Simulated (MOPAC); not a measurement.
Input for MOPAC: AM1 on CH5BOS (SMILES COBS).

```
AM1 1SCF PRECISE CHARGE=0 THREADS=1
CH5BOS

C     -1.28126390 1    -0.61225810 1     0.26044502 1
O     -0.61551640 1     0.58677439 1     0.65067268 1
B      0.67029091 1     0.84348927 1     0.34446600 1
S      1.67738433 1    -0.34204449 1    -0.60873943 1
H     -1.30225466 1    -0.70459959 1    -0.82752081 1
H     -0.78227107 1    -1.48584990 1     0.68530277 1
H     -2.29971626 1    -0.55832581 1     0.63836691 1
H      1.13983066 1     1.87133163 1     0.71323203 1
H      2.79351642 1     0.40148262 1    -0.60630341 1
```

The log:

```
*******************************************************************************
 **                                                                           **
 **                              MOPAC v23.2.5                                **
 **                                                                           **
 *******************************************************************************
 ** MOPAC's Digital Object Identifier: https://doi.org/10.5281/zenodo.6511958 **
 **                                                                           **
 ** Please cite the open-source release paper for use of this MOPAC version:  **
 ** J. E. Moussa and J. J. P. Stewart (2026)                                  **
 ** MOPAC: An open-source semiempirical molecular orbital program             **
 ** J. Open Source Softw., 11(119), 8025, https://doi.org/10.21105/joss.08025 **
 *******************************************************************************

                              AM1 CALCULATION RESULTS

 *******************************************************************************
 *  AM1        - The AM1 Hamiltonian to be used
 *
 *
 *
 *                 CHARGE ON SYSTEM = 0
 *
 *
 *
 *  PRECISE    - TIGHTER CRITERIA TO BE USED
 *  1SCF       - DO 1 SCF AND THEN STOP
 *  THREADS=1  - MULTI-THREADING NOT USED
 *  T=         - A TIME OF 172800.0 SECONDS REQUESTED
 *  DUMP=N     - RESTART FILE WRITTEN EVERY 7200.0 SECONDS REQUESTED
 *******************************************************************************
AM1 1SCF PRECISE CHARGE=0 THREADS=1
 CH5BOS

   ATOM   CHEMICAL          X               Y               Z
  NUMBER   SYMBOL      (ANGSTROMS)     (ANGSTROMS)     (ANGSTROMS)

     1       C         -1.28126390  *  -0.61225810  *   0.26044502  *
     2       O         -0.61551640  *   0.58677439  *   0.65067268  *
     3       B          0.67029091  *   0.84348927  *   0.34446600  *
     4       S          1.67738433  *  -0.34204449  *  -0.60873943  *
     5       H         -1.30225466  *  -0.70459959  *  -0.82752081  *
     6       H         -0.78227107  *  -1.48584990  *   0.68530277  *
     7       H         -2.29971626  *  -0.55832581  *   0.63836691  *
     8       H          1.13983066  *   1.87133163  *   0.71323203  *
     9       H          2.79351642  *   0.40148262  *  -0.60630341  *



          CARTESIAN COORDINATES

    NO.       ATOM           X           Y           Z

     1         C         -1.2813     -0.6123      0.2604
     2         O         -0.6155      0.5868      0.6507
     3         B          0.6703      0.8435      0.3445
     4         S          1.6774     -0.3420     -0.6087
     5         H         -1.3023     -0.7046     -0.8275
     6         H         -0.7823     -1.4858      0.6853
     7         H         -2.2997     -0.5583      0.6384
     8         H          1.1398      1.8713      0.7132
     9         H          2.7935      0.4015     -0.6063

  H: (AM1): M.J.S. DEWAR ET AL, J. AM. CHEM. SOC. 107 3902-3909 (1985)
  B: (AM1): M.J.S. DEWAR ET AL, ORGANOMETALLICS, 7, 513-521 (1988)
  C: (AM1): M.J.S. DEWAR ET AL, J. AM. CHEM. SOC. 107 3902-3909 (1985)
  O: (AM1): M.J.S. DEWAR ET AL, J. AM. CHEM. SOC. 107 3902-3909 (1985)
  S: (AM1): M.J.S. DEWAR, Y-C YUAN, INORGANIC CHEMISTRY, 29, 3881:3890,  (1990)

           Empirical Formula: C H5 O B S  =     9 atoms



      MOLECULAR POINT GROUP   :   Cs


      RHF CALCULATION, NO. OF DOUBLY OCCUPIED LEVELS = 12


 -------------------------------------------------------------------------------
 AM1 1SCF PRECISE CHARGE=0 THREADS=1
 CH5BOS



     1SCF WAS SPECIFIED, SO BFGS WAS NOT USED
     SCF FIELD WAS ACHIEVED


                              AM1 CALCULATION
                                                       MOPAC v23.2.5 Linux




          FINAL HEAT OF FORMATION =        -77.94049 KCAL/MOL =    -326.10301 KJ/MOL


          COSMO AREA              =        110.55 SQUARE ANGSTROMS
          COSMO VOLUME            =         97.29 CUBIC ANGSTROMS

          IONIZATION POTENTIAL    =          9.785271 EV
          HOMO LUMO ENERGIES (EV) =         -9.785  0.646
          NO. OF FILLED LEVELS    =         12
          MOLECULAR WEIGHT        =         75.9199         POINT GROUP:  Cs

          MOLECULAR DIMENSIONS (Angstroms)

            Atom       Atom       Distance
            H     9    H     7     5.33024
            H     8    H     6     3.00640
            H     5    H     6     1.70009


          SCF CALCULATIONS        =          1





   ATOM   CHEMICAL          X               Y               Z
  NUMBER   SYMBOL      (ANGSTROMS)     (ANGSTROMS)     (ANGSTROMS)

     1       C         -1.28126390  *  -0.61225810  *   0.26044502  *
     2       O         -0.61551640  *   0.58677439  *   0.65067268  *
     3       B          0.67029091  *   0.84348927  *   0.34446600  *
     4       S          1.67738433  *  -0.34204449  *  -0.60873943  *
     5       H         -1.30225466  *  -0.70459959  *  -0.82752081  *
     6       H         -0.78227107  *  -1.48584990  *   0.68530277  *
     7       H         -2.29971626  *  -0.55832581  *   0.63836691  *
     8       H          1.13983066  *   1.87133163  *   0.71323203  *
     9       H          2.79351642  *   0.40148262  *  -0.60630341  *

                             CARTESIAN COORDINATES

   1    C       -1.281263900    -0.612258100     0.260445020
   2    O       -0.615516400     0.586774390     0.650672680
   3    B        0.670290910     0.843489270     0.344466000
   4    S        1.677384330    -0.342044490    -0.608739430
   5    H       -1.302254660    -0.704599590    -0.827520810
   6    H       -0.782271070    -1.485849900     0.685302770
   7    H       -2.299716260    -0.558325810     0.638366910
   8    H        1.139830660     1.871331630     0.713232030
   9    H        2.793516420     0.401482620    -0.606303410


           Empirical Formula: C H5 O B S  =     9 atoms



      MOLECULAR POINT GROUP   :   Cs


                  EIGENVALUES
 -38.94465 -28.53747 -22.75496 -18.95846 -16.98164 -16.32146 -15.49806 -13.57296
 -12.69110 -12.26472 -10.83002  -9.78527   0.64574   1.44706   1.84509   2.42434
   4.06137   4.13737   4.43551   5.09964   6.83847


              NET ATOMIC CHARGES AND DIPOLE CONTRIBUTIONS

  ATOM NO.   TYPE          CHARGE      No. of ELECS.   s-Pop       p-Pop
    1          C          -0.053065        4.0531     1.22922     2.82384
    2          O          -0.249535        6.2495     1.83643     4.41310
    3          B           0.105433        2.8946     1.22052     1.67405
    4          S          -0.175400        6.1754     1.88412     4.29128
    5          H           0.078044        0.9220     0.92196
    6          H           0.078069        0.9219     0.92193
    7          H           0.099932        0.9001     0.90007
    8          H           0.041537        0.9585     0.95846
    9          H           0.074986        0.9250     0.92501
 DIPOLE           X         Y         Z       TOTAL
 POINT-CHG.    -0.661    -0.403     0.018     0.775
 HYBRID         0.472     0.746     0.223     0.910
 SUM           -0.189     0.343     0.241     0.459


          ATOMIC ORBITAL ELECTRON POPULATIONS

     Atom    s        px        py        pz
    1  C   1.22922   0.96730   0.85101   1.00553
    2  O   1.83643   1.34265   1.38723   1.68321
    3  B   1.22052   0.62137   0.64025   0.41242
    4  S   1.88412   1.19871   1.37035   1.72222
    5  H   0.92196
    6  H   0.92193
    7  H   0.90007
    8  H   0.95846
    9  H   0.92501

 **********************
 *                    *
 * JOB ENDED NORMALLY *
 *                    *
 **********************




 == MOPAC DONE ==
```

The run finished.

Cost: roughly 0.020 core-seconds.
